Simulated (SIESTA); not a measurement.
Worked example: self-consistent single point of InAs (R3m, 2 atoms in the cell) in SIESTA.

Computed with LDA PW92, numerical atomic orbitals TZP, PseudoDojo LDA standard norm-conserving potentials (rewritten from UPF to PSML) (SIESTA).

```
CELL_PARAMETERS angstrom
      0.00000     3.02091     3.02091
      3.02091     0.00000     3.02091
      3.02091     3.02091     0.00000
ATOMIC_POSITIONS crystal
  In 0.00478 0.00478 0.00478
  As 0.25000 0.25000 0.25000
```

Reference input (self-consistent single point, DFT, LDA PW92, numerical atomic orbitals TZP, PseudoDojo LDA standard norm-conserving potentials (rewritten from UPF to PSML)): XC.functional = LDA; XC.authors = PW92; potentials = PseudoDojo LDA standard; PAO.BasisSize = TZP; PAO.EnergyShift = 0.01 Ry; MeshCutoff = 300 Ry; kgrid.MonkhorstPack = 6 6 6; OccupationFunction = FD; ElectronicTemperature = 580.23 K; MaxSCFIterations = 150; SCF.Mixer.Method = Pulay; SCF.Mixer.Weight = 0.2. This run's input differs from it in these lines:

```diff
@@ -28,8 +28,9 @@
 %block kgrid.MonkhorstPack
-    6   0   0  0.0
-    0   6   0  0.0
-    0   0   6  0.0
+   10   0   0  0.0
+    0  10   0  0.0
+    0   0  10  0.0
 %endblock kgrid.MonkhorstPack
-OccupationFunction           FD
-ElectronicTemperature        580.23 K
+OccupationFunction           MP
+OccupationMPOrder            0
+ElectronicTemperature        5802.26 K
```

Output, abridged:

```
        iscf     Eharris(eV)        E_KS(eV)     FreeEng(eV)     dDmax    Ef(eV) dHmax(eV)
   scf:    1    -4684.633558    -4684.501191    -4684.504955  1.581666 -3.746653  4.459253
   scf:    2    -4684.985833    -4684.758742    -4684.763528  0.080498 -3.753924  2.883380
   scf:    3    -4685.007496    -4684.910991    -4684.917632  0.086686 -3.800756  0.731817
   scf:    4    -4684.925156    -4684.919695    -4684.926316  0.038689 -3.886399  0.087399
   scf:    5    -4684.919199    -4684.919581    -4684.926146  0.007286 -3.865150  0.127203
   scf:    6    -4684.919872    -4684.919783    -4684.926464  0.007609 -3.869397  0.004154
   scf:    7    -4684.919782    -4684.919782    -4684.926464  0.000039 -3.869458  0.003932
   scf:    8    -4684.919784    -4684.919783    -4684.926464  0.000128 -3.869146  0.000403
   scf:    9    -4684.919783    -4684.919783    -4684.926464  0.000026 -3.869130  0.000070
SCF Convergence by DM+H criterion
max |DM_out - DM_in|         :     0.0000256101
max |H_out - H_in|      (eV) :     0.0000704599
SCF cycle converged after 9 iterations

Using DM_out to compute the final energy and forces

siesta: E_KS(eV) =            -4684.9198

siesta: E_KS - E_eggbox =     -4684.9198

siesta: Atomic forces (eV/Ang):
     1   -0.233397   -0.233397   -0.233397
     2    0.233321    0.233321    0.233322
   Tot   -0.000076   -0.000076   -0.000076
   Max    0.233397
   Res    0.233359    sqrt( Sum f_i^2 / 3N )
   Max    0.233397    constrained

Stress tensor Voigt[x,y,z,yz,xz,xy] (kbar):        2.90        2.90        2.90       -7.26       -7.26       -7.26
(Free)E + p*V (eV/cell)    -4685.0264
Target enthalpy (eV/cell)    -4684.9265

siesta: Program's energy decomposition (eV):
siesta: FreeEng =     -4684.926464

   [... lines left out ...]
siesta:     0.001813   -0.004531   -0.004531
siesta:    -0.004531    0.001813   -0.004531
siesta:    -0.004531   -0.004531    0.001813

siesta: Cell volume =         55.137028 Ang**3

siesta: Pressure (static):
siesta:                Solid            Molecule  Units
siesta:          -0.00001974         -0.00008804  Ry/Bohr**3
siesta:          -0.00181274         -0.00808333  eV/Ang**3
siesta:          -2.90432236        -12.95092964  kBar
```

The run converged in 9 iterations. Against the reference run the free energy drops by 10.6 meV/atom, the pressure moves little (-0.25 to -0.29 GPa) and the largest force hardly changes (0.399 to 0.404 eV/Å).

The starting cell has typed, rounded lattice constants, without a prior relaxation at this level. Its lattice was rescaled by up to half a per cent. One atom was moved a little off its site on purpose. Values carry the incompleteness of an atom-centred basis. The run gives no clean gap (levels at the Fermi energy touch, overlap or are partly filled at this smearing), which alone does not show that the compound is a metal.

Cost on one core of a shared machine: roughly 50 s.
